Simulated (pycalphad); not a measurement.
Source of the numbers: pycalphad with the COST 507 light-alloy database (1999); pressure 1 atm. The database dates from 1999; later assessments differ in places, in temperatures and in the compounds included. Amounts are mole fractions of atoms.

### Question
Give the equilibrium state of Al-52.02Cr (wt.%) at 1200 K.

### Answer
```
T = 1200.00 K, P = 101325 Pa, N = 1 mol of atoms
G = -69864 J/mol, H = 8839 J/mol, S = 65.59 J/(mol K)  (SER reference)
chemical potentials (J/mol): Al -65678, Cr -77305
phase             fraction      x(Al)      x(Cr)
AL8CR5_L            0.6800     0.6154     0.3846
AL9CR4_L            0.3200     0.6923     0.3077
```

### Question
Give the equilibrium state of Al-52.02Cr (wt.%) at 1400 K.

### Answer
AL8CR5_H, fraction 0.680, with 54.6 Cr wt.%; AL9CR4_H, fraction 0.320, with 46.1 Cr wt.%.

Database names, with the compositions (at.%) that they take in these runs: AL8CR5_H: Al 62 Cr 38; AL9CR4_H: Al 69 Cr 31; AL8CR5_L: Al 62 Cr 38; AL9CR4_L: Al 69 Cr 31.
